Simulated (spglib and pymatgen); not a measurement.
## LaGaNi4 in P-6m2

Space group P-6m2 (No. 187); a = 5.1485 Å, b = 5.1485 Å, c = 3.8392 Å, α = 90.00°, β = 90.00°, γ = 120.00°

```tsv
atom	site	symmetry	x	y	z
La	1a	-6m2	0.0000	0.0000	0.0000
Ga	1c	-6m2	0.3333	0.6667	0.0000
Ni	1e	-6m2	0.6667	0.3333	0.0000
Ni	3k	mm2	0.5032	0.0065	0.5000
```

The cell is strained by +2 % along [110]; perpendicular directions and fractional coordinates are kept.

### Question
Give the symmetry of the changed crystal and its independent sites.

### Answer
Orthorhombic, point group mm2 (order 4, from 12), Pearson symbol oS12. Geometry alone; nothing is said of energy. Sites in one of the equivalent settings:

Space group Amm2 (No. 38); a = 3.8392 Å, b = 5.2515 Å, c = 8.9175 Å, α = 90.00°, β = 90.00°, γ = 90.00°

```tsv
atom	site	symmetry	x	y	z
La	2a	mm2	0.0000	0.0000	0.0000
Ga	2a	mm2	0.0000	0.0000	0.3333
Ni	2a	mm2	0.0000	0.0000	0.6667
Ni	4e	m..	0.5000	0.2548	0.2484
Ni	2b	mm2	0.5000	0.5000	0.0032
```

The structure is the DFT-relaxed one (GGA, GGA+U or r2SCAN) of Materials Project entry mp-1222941. By spglib and pymatgen, symprec 0.01 Å.
